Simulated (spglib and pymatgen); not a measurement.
```cif
data_Ba12F52Mg14
_chemical_formula_sum 'Ba12 Mg14 F52'
_space_group_name_H-M_alt 'Immm'
_space_group_IT_number 71
_space_group_name_Hall '-I 2 2'
_cell_length_a 5.83780
_cell_length_b 12.14070
_cell_length_c 15.08140
_cell_angle_alpha 90.000
_cell_angle_beta 90.000
_cell_angle_gamma 90.000
loop_
_space_group_symop_operation_xyz
  'x, y, z'
  '-x, -y, -z'
  '-x, -y, z'
  'x, y, -z'
  'x, -y, -z'
  '-x, y, z'
  '-x, y, -z'
  'x, -y, z'
  'x+1/2, y+1/2, z+1/2'
  '-x+1/2, -y+1/2, -z+1/2'
  '-x+1/2, -y+1/2, z+1/2'
  'x+1/2, y+1/2, -z+1/2'
  'x+1/2, -y+1/2, -z+1/2'
  '-x+1/2, y+1/2, z+1/2'
  '-x+1/2, y+1/2, -z+1/2'
  'x+1/2, -y+1/2, z+1/2'
loop_
_atom_site_label
_atom_site_type_symbol
_atom_site_symmetry_multiplicity
_atom_site_Wyckoff_symbol
_atom_site_fract_x
_atom_site_fract_y
_atom_site_fract_z
_atom_site_occupancy
Ba1 Ba 4 j 0.00000 0.50000 0.14660 1
Ba2 Ba 8 l 0.00000 0.26010 0.35140 1
Mg1 Mg 4 e 0.25300 0.00000 0.00000 1
Mg2 Mg 4 g 0.00000 0.26760 0.00000 1
Mg3 Mg 4 i 0.00000 0.00000 0.22060 1
Mg4 Mg 2 c 0.00000 0.00000 0.50000 1
F1 F 16 o 0.23160 0.11330 0.24220 1
F2 F 8 n 0.25070 0.38760 0.00000 1
F3 F 8 n 0.25570 0.16310 0.00000 1
F4 F 4 i 0.00000 0.00000 0.08900 1
F5 F 4 i 0.00000 0.00000 0.37020 1
F6 F 4 j 0.50000 0.00000 0.08840 1
F7 F 8 l 0.00000 0.27990 0.12710 1
```

### Question
Decompose the zone-centre vibrations into irreducible representations and say which are IR or Raman active.

### Answer
Point group mmm, 39 atoms in the primitive cell, 117 modes. Γ = 18Ag + 11B1g + 13B2g + 15B3g + 7Au + 17B1u + 19B2u + 17B3u. Acoustic: B1u + B2u + B3u. IR active: 16B1u + 18B2u + 16B3u. Raman active: 18Ag + 11B1g + 13B2g + 15B3g. Silent: 7Au. (Labels as in phonopy's character tables, standard setting.)

### Question
Which tensor components does the point group allow?

### Answer
| Property | Result |
|---|---|
| Point group | mmm |
| Centre of inversion | yes |
| Chiral (Sohncke) group | no |
| Spontaneous polarisation | forbidden |
| Dielectric tensor | 3 independent; non-zero ε11, ε22, ε33 |
| Piezoelectric tensor | all zero |
| Elastic tensor | 9 independent; non-zero C11, C12, C13, C22, C23, C33, C44, C55, C66 |

(Cartesian frame: a along x, b in the xy plane; Voigt indices.)

Coordinates from mp-18549 of the Materials Project (computed, not measured). (spglib and pymatgen; tolerance 0.01 Å.)
